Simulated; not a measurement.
Refining one setting for CdPbS2 (P1, 4 atoms in the cell)

```
CELL_PARAMETERS angstrom
      2.03929     1.17738     6.62259
     -2.03929     1.17738     6.62259
      0.00000    -2.35476     6.62259
ATOMIC_POSITIONS crystal
  Cd 0.99935 0.99941 0.99564
  Pb 0.50765 0.50501 0.48694
  S  0.73758 0.73524 0.75641
  S  0.25542 0.26034 0.26101
```

Method of the run: PBE0, default PAW files made with PBE (plane waves).

The starting cell comes from a database of computed structures (which also holds hypothetical and non-ambient phases and stackings), without a prior relaxation at this level. Its atoms were displaced at random from the sites of space group no. 166. Spin-orbit coupling is off. The program's pressure includes its estimate of the finite-basis (Pulay) stress.

Held fixed: basis.ecutwfc = 420 eV; hamiltonian.xc = pbe0; hamiltonian.pseudopotentials = {kind: paw} (the program's default PAW files); scf.occupations.method = fixed.

ΔF is the free energy per atom less that of the last row (5 5 5).

```json
[
 {"kpoints.mp_grid.grid": "1 1 1", "ΔF (meV/atom)": "2122.5", "pressure (GPa)": "17.44", "largest force (eV/Å)": "0.936", "gap on the mesh (eV)": "4.215", "k-points": "1", "iterations": "20", "rough core time (s)": "8"},
 {"kpoints.mp_grid.grid": "2 2 2", "ΔF (meV/atom)": "102.9", "pressure (GPa)": "-0.57", "largest force (eV/Å)": "0.558", "gap on the mesh (eV)": "2.221", "k-points": "8", "iterations": "19", "rough core time (s)": "40"},
 {"kpoints.mp_grid.grid": "3 3 3", "ΔF (meV/atom)": "-11.9", "pressure (GPa)": "-1.87", "largest force (eV/Å)": "0.109", "gap on the mesh (eV)": "2.971", "k-points": "14", "iterations": "15", "rough core time (s)": "100"},
 {"kpoints.mp_grid.grid": "4 4 4", "ΔF (meV/atom)": "2.4", "pressure (GPa)": "-1.54", "largest force (eV/Å)": "0.154", "gap on the mesh (eV)": "2.223", "k-points": "36", "iterations": "15", "rough core time (s)": "300"},
 {"kpoints.mp_grid.grid": "5 5 5", "ΔF (meV/atom)": "0.00", "pressure (GPa)": "-1.50", "largest force (eV/Å)": "0.152", "gap on the mesh (eV)": "2.585", "k-points": "63", "iterations": "15", "rough core time (s)": "600"}
]
```

Pressure within 0.1 GPa of the last row: from kpoints.mp_grid.grid = 4 4 4 on; the one before it is off by 0.37 GPa. Only the last setting checks this, so the series should go further.

Gap on the mesh within 0.05 eV of the last row: only the last setting itself: the one before it still differs by 0.36 eV, so the series does not show convergence to this tolerance.

The gap is read on the k-point mesh of the run and can differ from the gap over the whole zone at this level.

Keys are those of the program.
